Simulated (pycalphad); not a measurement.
Source of the numbers: pycalphad with the COST 507 light-alloy database (1999); pressure 1 atm. The data set is of 1999 and partly superseded. Amounts are mole fractions of atoms. Kinetics are ignored, which matters at the lower temperatures.

Task: Give the equilibrium state of W-87.61Ti (wt.%) at 550 K.

Result: hcp, fraction 0.958, with >99.99 Ti wt.%; bcc, fraction 0.042, with 4.4 Ti wt.%.

Task: Give the equilibrium state of W-87.61Ti (wt.%) at 2050 K.

Result: liquid, fraction 0.841, with 90.6 Ti wt.%; bcc, fraction 0.159, with 73.8 Ti wt.%.
